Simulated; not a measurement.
# Sc2NF2 MXene monolayer in a perpendicular field, part 2 of 2

Aim: how the Sc2NF2 MXene monolayer screens a field along its normal, and what the field does to its bands. A positive field points along +c.

Plane-wave DFT, PBE-D3(BJ), built-in PAW.

So far. Step 2 (Relaxation): The lattice constant a goes from 3.155 to 3.173 Å.

## Step 3: Single point, field 0

A sawtooth potential applies the field, turning back in the middle of the vacuum. With the dipole correction the typed value is the field outside the slab. The induced dipole is small, so the SCF threshold is tight.

The cell differs from the one that the last finished run ended in (c 40.180 → 22.842 Å).

Input file input.yaml:

```yaml
crystal:
  lattice:
    - [3.1729800892, 0.0, 0.0]
    - [-1.5864900446, 2.747881363, 0.0]
    - [0.0, 0.0, 22.8419338118]
  atoms:
    - { symbol: F, position: [0.3333333333, 0.6666666667, 0.394012174] }
    - { symbol: Sc, position: [0.6666666667, 0.3333333333, 0.4464773509] }
    - { symbol: "N", position: [0.0, 0.0, 0.5] }
    - { symbol: Sc, position: [0.3333333333, 0.6666666667, 0.5535226491] }
    - { symbol: F, position: [0.6666666667, 0.3333333333, 0.605987826] }
kpoints:
  mp_grid: { grid: [18, 18, 1] }
  band_path:
    path: [[0, 0, 0], [0.5, 0, 0], [0.33333333, 0.33333333, 0], [0, 0, 0]]
    npoints: 16
hamiltonian:
  xc: pbe
  dispersion: d3bj
scf:
  occupations: { method: fermi_dirac, width: 0.02585 }
  convergence: { dr2_threshold: 1.0e-10 }
efield:
  axis: 3
  dipole_correction: true
  ramp_position: 0.97
  ramp_width: 0.06
  amplitude: 0
output:
  dos: { projected: true, e_range: [-6, 5] }
  write_potential: true
  write_density: true
  volumetric_format: npy
  elf: true
```

Command:

```
> dft run input.yaml --threads 2 --pin off --max-ram 3072MiB --backend cpu --events-out ev --progress --plain --runs-dir out
```

Numbers of over 12 decimals in the logs are rounded to 6 here.

The program printed:

```text
[...]
Crystal: 5 atoms, lattice volume = 199.158 Å³
Basis set: ecut = 420 eV, 3917 PW (Γ)
Bands: 26, of which v1, the nominal top of the filled ones, is band 21 counted from 1 (20 counted from 0)
Symmetry: 6 space group operations
k-points: 37 of 324 (time reversal used)
[...]
SCF iter   1: F=—  HF=-6282.090182 eV  |F-HF|=—  |Δ(HF+E_count)|=         —  Δρ=3.17e-3  dr2=2.38e-2  ethr=1.77e-3  p=0.000 e·Å  D=4.94e-14 V/Å  ΔV_dip=-0.00 eV  dr2_dipole=4.37e-9  V_vac-E_F(+/−)=4.01/4.01 eV  ⟨swp⟩=6.9  Hψ=4542  notcnv=0
efield: sawtooth ramp at fractional position 0.9700 (set: `efield.ramp_position`, or a place that a band, a saddle search or an elastic batch's reference lends), width 0.0600; the density the first Hamiltonian is built on has a dipole p = 0.000 e·Å; the dipole correction subtracts the counter field D = 4.94e-14 V/Å, which shifts the + side's vacuum level by -0.00 eV against the − side's; the planar-averaged density in the ramp window peaks in size at 9.3e-6 e/Å³
[...]
SCF iter   2: F=—  HF=-6282.097277 eV  |F-HF|=—  |Δ(HF+E_count)|=   7.10e-3  Δρ=4.57e-3  dr2=3.98e-2  ethr=5.80e-5  p=-0.000 e·Å  D=-3.36e-6 V/Å  ΔV_dip=0.00 eV  dr2_dipole=2.42e-9  V_vac-E_F(+/−)=3.81/3.81 eV  ⟨swp⟩=3.8  Hψ=2320  notcnv=0  defer=37
[...]
SCF iter   9: F=-6282.088630 eV  HF=-6282.088630 eV  |F-HF|=1.27e-10  |Δ(HF+E_count)|=   1.99e-9  Δρ=1.17e-7  dr2=2.83e-11  ethr=1.00e-12  p=-0.000 e·Å  D=-1.16e-8 V/Å  ΔV_dip=0.00 eV  dr2_dipole=1.52e-14  V_vac-E_F(+/−)=3.84/3.84 eV  ⟨swp⟩=9.1  Hψ=3105  notcnv=0
SCF 1 converged in 9 iterations: F = -6282.088630 eV  dr2 = 2.83e-11
[...]
NSCF: frozen V_eff on 49 k-points
efield: sawtooth ramp at fractional position 0.9700 (kept from the solve that this one continues, or follows in the run), width 0.0600; the density the first Hamiltonian is built on has a dipole p = -0.000 e·Å; the dipole correction subtracts the counter field D = -1.16e-8 V/Å, which shifts the + side's vacuum level by +0.00 eV against the − side's; the planar-averaged density in the ramp window peaks in size at 1.7e-7 e/Å³
[...]
SCF converged after 9 iterations
Free energy (F): -6282.088630 eV
[...]
Internal energy: -6282.085401 eV  (E = F + TS)
E sigma→0 (E₀):  -6282.087016 eV
Entropy (-TS):   -0.003229 eV (-0.646 meV/atom)
Fermi energy:    0.824564 eV
Dipole field:    D = 0.000000 V/Å  (p = 0.000000 e·Å, saw-weighted, corrected)
Work function:   Φ+ = 3.8390 eV   Φ− = 3.8390 eV
Levels:          The Fermi level and band energies are counted from a zero that moves with the ramp; work functions are not
[...]
--- Band table (eV; the first three rows and the last of 37) ---
  k-point 0: bands = [... 17 lower, -3.7125, -2.7613, -2.7613, 1.7458, 1.7458, 1.8821, 2.9818, 3.0666, ... 1 higher]
  k-point 1: bands = [... 17 lower, -3.6911, -2.8519, -2.7796, 1.6653, 1.7971, 1.8971, 3.0421, 3.0737, ... 1 higher]
  k-point 2: bands = [... 17 lower, -3.6416, -3.0891, -2.8291, 1.4371, 1.9454, 1.9702, 3.0591, 3.1395, ... 1 higher]
  k-point 36: bands = [... 17 lower, -4.1316, -4.1316, -3.5337, 1.9945, 2.3785, 2.3785, 3.3932, 3.7183, ... 1 higher]
```

Wall time 7.9 s (2 threads of Intel Xeon 6975P-C (Granite Rapids), shared host); peak memory 0.61 GiB.

The column dr2 measures how far the density is from self-consistency, as an energy; F and HF (Harris–Foulkes) agree once it is small.

This step gave:

| Property | Result |
| --- | --- |
| energy at zero smearing | -6282.0870 eV |
| work function, upper face | 3.839 eV |
| dipole along the normal | 1.70e-7 e·Å |

Running mean over a fixed 2.7 Å (it still follows the layers) of the planar mean; the ramp of the sawtooth is left out. The electron's electrostatic potential energy less the Fermi level by z:

```
z (Å)  electron's electrostatic potential energy less the Fermi level (eV)
  3.0                                                                 3.84
  3.5                                                                 3.84
  4.0                                                                 3.84
  4.5                                                                 3.84
  5.0                                                                 3.84
  5.5                                                                 3.84
  6.0                                                                 3.84
  6.5                                                                 3.81
  7.0                                                                 3.68
  7.5                                                                 2.62
  8.0                                                                0.601
  8.5                                                                -1.83
  9.0                                                                -5.20
  9.5                                                                -7.84
 10.0                                                                -9.53
 10.5                                                                -10.1
 11.0                                                                -10.3
 11.5                                                                -10.6
 12.0                                                                -10.1
 12.5                                                                -10.0
 13.0                                                                -9.09
 13.5                                                                -7.16
 14.0                                                                -4.11
 14.5                                                               -0.968
 15.0                                                                 1.28
 15.5                                                                 3.10
 16.0                                                                 3.75
 16.5                                                                 3.83
 17.0                                                                 3.84
 17.5                                                                 3.84
 18.0                                                                 3.84
 18.5                                                                 3.84
 19.0                                                                 3.84
 19.5                                                                 3.84
```

The density of states has structure finer than the step of the table below, so its rows give means over 0.25 eV, whole bins alone (the curve runs from -6 to 1.99 eV). Peaks (eV: height): -5.060: 7.65, -4.350: 35.3.

Density of states against energy, zero at the Fermi level; means over each step:

energy (eV), density of states (states/eV a cell) and a bar:
```
    -5.50        0.0 
    -5.25        1.8 #######
    -5.00        3.3 ############
    -4.75        1.7 ######
    -4.50        4.2 ################
    -4.25        8.1 ##############################
    -4.00        3.3 ############
    -3.75        2.0 #######
    -3.50        0.2 #
    -3.25        0.0 
    -3.00        0.0 
    -2.75        0.0 
    -2.50        0.0 
    -2.25        0.0 
    -2.00        0.0 
    -1.75        0.0 
    -1.50        0.0 
    -1.25        0.0 
    -1.00        0.2 #
    -0.75        0.9 ###
    -0.50        1.0 ####
    -0.25        1.1 ####
     0.00        1.2 #####
     0.25        1.6 ######
     0.50        1.1 ####
     0.75        1.5 ######
     1.00        2.1 ########
     1.25        1.7 ######
     1.50        1.7 ######
     1.75        1.5 #####
```

Projected DOS per atom over height of the atomic layer and energy from the Fermi level. Layers: F Sc N Sc F from below.

Ten even steps from '0' (0.0 states/eV) to '9' (4.8 states/eV), each cell a mean:
```
01010
01010
01010
01010
01010
01010
01010
00000
00000
00000
00000
00000
00000
00000
00000
00100
00400
01910
00200
00400
00000
00000
```
Columns: height of the atomic layer (Å) from 9 to 13.8; rows upwards: energy from the Fermi level (eV) from -5.96 to 1.96.

Electronic bands along the path, in eV, zero at the Fermi level:

```
  point  band 17  band 18  band 19  band 20  band 21  band 22  band 23  band 24
      Γ    -7.00    -4.54    -3.59    -3.59     0.92     0.92     1.06     2.16
halfway    -7.04    -4.66    -4.37    -3.81    -0.18     1.58     1.80     2.17
      M    -7.09    -5.26    -4.29    -3.92    -0.95     2.04     2.76     2.87
halfway    -7.05    -5.18    -4.41    -4.33    -0.14     2.12     2.25     2.40
      K    -7.04    -4.96    -4.96    -4.36     1.17     1.55     1.55     2.57
halfway    -7.05    -4.73    -4.37    -4.08     0.38     0.63     2.36     2.51
      Γ    -7.00    -4.54    -3.59    -3.59     0.92     0.92     1.06     2.16
```

Electrostatic potential energy in the ca plane at fractional y = 0.333, with atoms of Sc and F within 0.2 Å of it. With pseudopotentials it is smooth inside the atoms' cores, unlike the true potential.

Values in eV, 5 rows by 16 columns, each cell a mean:
```
  5   5   5   5   5   5   4  -2 -26 -13  -1  -3 -13   4   5   5
  5   5   5   5   5   5   4  -5 -40 -25   0  -6 -40   2   5   5
  5   5   5   5   5   5   4  -2 -26 -14  -1  -3 -15   4   5   5
  5   5   5   5   5   5   4   1  -4  -1  -4  -9   1   4   5   5
  5   5   5   5   5   5   4   1  -3  -1  -4  -9   1   4   5   5
```
Columns run along c (16.0 Å, from fractional 0.07 to 0.77 of the cell; values clipped at the 3rd and 97th percentile), rows up along a (3.2 Å). Atoms in or near the plane, at fractional coordinates: Sc at (0.45, 0.67), F at (0.61, 0.67).

ELF in the ca plane at fractional y = 0.333, with atoms of Sc and F within 0.2 Å of it. It is the smooth field of the valence electrons, not physical close to the nuclei.

Values, 5 rows by 16 columns, each cell a mean:
```
0.00 0.00 0.00 0.00 0.00 0.05 0.14 0.56 0.26 0.17 0.36 0.72 0.24 0.01 0.00 0.00
0.00 0.00 0.00 0.00 0.00 0.01 0.28 0.45 0.35 0.15 0.57 0.71 0.37 0.02 0.00 0.00
0.00 0.00 0.00 0.00 0.00 0.06 0.16 0.56 0.25 0.17 0.37 0.71 0.24 0.01 0.00 0.00
0.00 0.00 0.00 0.00 0.01 0.24 0.39 0.12 0.52 0.25 0.14 0.16 0.03 0.00 0.00 0.00
0.00 0.00 0.00 0.00 0.01 0.25 0.40 0.11 0.54 0.25 0.12 0.14 0.03 0.00 0.00 0.00
```
Columns run along c (16.0 Å, from fractional 0.12 to 0.82 of the cell), rows up along a (3.2 Å). Atoms in or near the plane, at fractional coordinates: Sc at (0.45, 0.67), F at (0.61, 0.67).

Valence density in the ca plane at fractional y = 0.333, with atoms of Sc and F within 0.2 Å of it. It is the smooth field of the valence electrons, not physical close to the nuclei.

Ten steps, logarithmic in the rise over the least value, from '0' (0 e/Å³) to '9' (11 e/Å³), each cell a mean:
```
00000000000000001124553222212344210000000000
00000000000000000147886321113688520000000000
00000000000000000158997311114799620000000000
00000000000000000147885321113687520000000000
00000000000000001123543222222343210000000000
00000000000000012222222333332211000000000000
00000000000000012322123333343210000000000000
00000000000000012222222333332211100000000000
```
Columns run along c (16.0 Å, from fractional 0.12 to 0.82 of the cell), rows up along a (3.2 Å). Atoms in or near the plane, at fractional coordinates: Sc at (0.45, 0.67), F at (0.61, 0.67).

The work function of the upper face is 3.84 eV.

## Step 4: Single point, field 0.1 V/Å

input.yaml: that of step 3 with these lines changed.

```diff
@@ -27,5 +27,4 @@
   ramp_width: 0.06
-  amplitude: 0
+  amplitude: 0.1
 output:
-  dos: { projected: true, e_range: [-6, 5] }
   write_potential: true
@@ -33,2 +32 @@
   volumetric_format: npy
-  elf: true
```

The program printed:

```text
[...]
Crystal: 5 atoms, lattice volume = 199.158 Å³
Basis set: ecut = 420 eV, 3917 PW (Γ)
Bands: 26, of which v1, the nominal top of the filled ones, is band 21 counted from 1 (20 counted from 0)
Symmetry: 6 space group operations
k-points: 37 of 324 (time reversal used)
[...]
k-point 0: bands = [... 17 lower, -3.7125, -2.7614, -2.7614, 1.7456, 1.7456, 1.8819, 2.9436, 3.0888, ... 1 higher]
  k-point 1: bands = [... 17 lower, -3.6911, -2.8520, -2.7797, 1.6650, 1.7969, 1.8969, 2.9944, 3.1056, ... 1 higher]
  k-point 2: bands = [... 17 lower, -3.6416, -3.0893, -2.8293, 1.4369, 1.9452, 1.9699, 3.0412, 3.1441, ... 1 higher]
  k-point 36: bands = [... 17 lower, -4.1321, -4.1314, -3.5339, 1.9943, 2.3778, 2.3788, 3.3931, 3.7153, ... 1 higher]
[key lines of the parts left out:]
SCF converged after 12 iterations
Free energy (F): -6282.089827 eV
Fermi energy:    0.824369 eV
Dipole field:    D = 0.021739 V/Å  (p = 0.023927 e·Å, saw-weighted, corrected)
```

Elapsed: 9.2 s, on 2 threads; peak memory 0.59 GiB; 18 s of CPU time.

The dipole is 0.0239 e·Å.

## Step 5: Atoms held, field -0.1 V/Å

input.yaml: that of step 4 with these lines changed.

```diff
@@ -27,3 +27,3 @@
   ramp_width: 0.06
-  amplitude: 0.1
+  amplitude: -0.1
 output:
```

The program printed:

```text
[...]
Crystal: 5 atoms, lattice volume = 199.158 Å³
Basis set: ecut = 420 eV, 3917 PW (Γ)
Bands: 26, of which v1, the nominal top of the filled ones, is band 21 counted from 1 (20 counted from 0)
Symmetry: 6 space group operations
k-points: 37 of 324 (time reversal used)
[...]
k-point 0: bands = [... 17 lower, -3.7125, -2.7614, -2.7614, 1.7456, 1.7456, 1.8819, 2.9436, 3.0888, ... 1 higher]
  k-point 1: bands = [... 17 lower, -3.6911, -2.8520, -2.7797, 1.6650, 1.7969, 1.8969, 2.9944, 3.1056, ... 1 higher]
  k-point 2: bands = [... 17 lower, -3.6416, -3.0893, -2.8293, 1.4369, 1.9452, 1.9699, 3.0412, 3.1441, ... 1 higher]
  k-point 36: bands = [... 17 lower, -4.1321, -4.1314, -3.5339, 1.9943, 2.3778, 2.3788, 3.3931, 3.7153, ... 1 higher]
[key lines of the parts left out:]
SCF converged after 12 iterations
Free energy (F): -6282.089827 eV
Fermi energy:    0.824369 eV
Dipole field:    D = -0.021739 V/Å  (p = -0.023926 e·Å, saw-weighted, corrected)
```

Wall time 9.2 s (2 threads); peak memory 0.57 GiB.

The dipole is -0.0239 e·Å.

## Step 6: Response, atoms held

This step: plane-wave DFT, PBE-D3(BJ), built-in PAW; response to a field along the normal, atoms held.

The dipoles give the slope, and the difference of two potentials shows where the field is screened.

This step gave:

- equivalent conductor thickness p/(ε₀AE): 4.966 Å
- distance between the outer atoms: 4.842 Å

Table of dipole of the cell by applied field:

```
applied field (V/Å)  dipole of the cell (e·Å)
            -0.1000                   -0.0239
             0.0000                    1.7e-7
             0.1000                    0.0239
```

Local field over the applied field, running mean. From the potentials at -0.1 and 0.1 V/Å; running mean over 2.5 Å. The local field over applied field by z:

```
z (Å)  local field over applied field
 4.14                           1.000
 4.57                           1.000
 5.00                           1.000
 5.28                           0.999
 5.71                           0.998
 6.14                           0.994
 6.57                           0.982
 6.85                           0.965
 7.28                           0.910
 7.71                           0.821
 8.14                           0.712
 8.42                           0.633
 8.85                           0.511
 9.28                           0.383
 9.71                           0.269
 9.99                           0.209
10.42                           0.138
10.85                          0.0887
11.28                          0.0591
11.56                          0.0591
11.99                          0.0887
12.42                           0.138
12.85                           0.209
13.13                           0.269
13.56                           0.383
13.99                           0.511
14.42                           0.633
14.70                           0.712
15.13                           0.821
15.56                           0.910
15.99                           0.965
16.27                           0.982
16.70                           0.994
17.13                           0.998
17.56                           0.999
17.85                           1.000
18.27                           1.000
18.70                           1.000
```

Electrons, planar mean, per unit field. The induced electron density by z:

z (Å), induced electron density (e/Å³ per V/Å) and a bar from the least value:
```
     4.14    0.00000 ###############
     4.57    0.00000 ###############
     5.00    0.00000 ###############
     5.28    0.00000 ###############
     5.71    0.00001 ###############
     6.14    0.00002 ###############
     6.57    0.00006 ###############
     6.85    0.00014 ################
     7.28    0.00041 #################
     7.71    0.00113 ####################
     8.14    0.00256 ###########################
     8.42    0.00323 ##############################
     8.85    0.00118 ####################
     9.28    0.00135 #####################
     9.71    0.00051 #################
     9.99    0.00142 ######################
    10.42    0.00127 #####################
    10.85    0.00080 ###################
    11.28   -0.00003 ###############
    11.56    0.00003 ###############
    11.99   -0.00080 ###########
    12.42   -0.00127 #########
    12.85   -0.00142 ########
    13.13   -0.00051 #############
    13.56   -0.00135 #########
    13.99   -0.00118 ##########
    14.42   -0.00323 
    14.70   -0.00256 ###
    15.13   -0.00113 ##########
    15.56   -0.00041 #############
    15.99   -0.00014 ##############
    16.27   -0.00006 ###############
    16.70   -0.00002 ###############
    17.13   -0.00001 ###############
    17.56    0.00000 ###############
    17.85    0.00000 ###############
    18.27    0.00000 ###############
    18.70    0.00000 ###############
```

By hand: between -0.1 and 0.1 V/Å the dipole changes by 0.04785 e·Å, a slope of 0.2393 e·Å²/V. A perfect conductor of thickness t has p = ε₀AEt, so t = 180.95 × 0.2393 / 8.719 = 4.97 Å (e/ε₀ = 180.95 V·Å, A in Å²).

The induced dipole is that of a conductor 4.97 Å thick.

## Step 7: Results

* gap without field: none
* work function, upper face: 3.84 eV
* equivalent conductor thickness, atoms held: 4.97 Å

In words: The induced dipole equals that of a perfect conductor 4.97 Å thick, while the outer atoms lie 4.84 Å apart. There is no gap over 0.03 eV, with or without the field. The first relaxation ran with spin and lost its moment, and the later runs have none; other magnetic states were not tried. The MXene's terminations sit over the metal atoms of its far layer; the site over carbon or nitrogen, which some compounds prefer, was not run.

[Logs are printed without paths, hosts, clocks, repeated set-up lines and the standing remarks that a program may print on its own settings, such as how far it seeks lower states.]

[Hosts, paths, dates, database ids (printed as entryN), source tags and the programs' standing remarks are cut or masked in the printed files.]

[Maps of the electrostatic potential energy from the program leave out the sawtooth potential of an applied field or a dipole correction, so their vacuum need not be flat; planar profiles and work functions include it.]
